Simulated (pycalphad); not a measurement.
Computed with pycalphad from the COST 507 light-alloy database (1999), at 1 atm. The database dates from 1999; later assessments differ in places, in temperatures and in the compounds included. Amounts are mole fractions of atoms.

Problem. Give the equilibrium state of Al-3.081Sn-0.6362Zn (wt.%) at 420 K.

Solution. 
```
T = 420.00 K, P = 101325 Pa, N = 1 mol of atoms
G = -12551 J/mol, H = 3114 J/mol, S = 37.30 J/(mol K)  (SER reference)
chemical potentials (J/mol): Al -12445, Sn -22118, Zn -25972
phase             fraction      x(Al)      x(Sn)      x(Zn)
FCC_A1              0.9928     0.9973   3.69e-06     0.0027
BCT_A5              0.0072     0.0031     0.9964   0.000444
```

Problem. Give the equilibrium state of Al-3.081Sn-0.6362Zn (wt.%) at 540 K.

Solution. 
```
T = 540.00 K, P = 101325 Pa, N = 1 mol of atoms
G = -17448 J/mol, H = 6385 J/mol, S = 44.14 J/(mol K)  (SER reference)
chemical potentials (J/mol): Al -17295, Sn -30518, Zn -38722
phase             fraction      x(Al)      x(Sn)      x(Zn)
FCC_A1              0.9926     0.9973   8.06e-05     0.0027
LIQUID              0.0074     0.0308     0.9619     0.0074
```

FCC_A1 is fcc; BCT_A5 is bct (Sn).
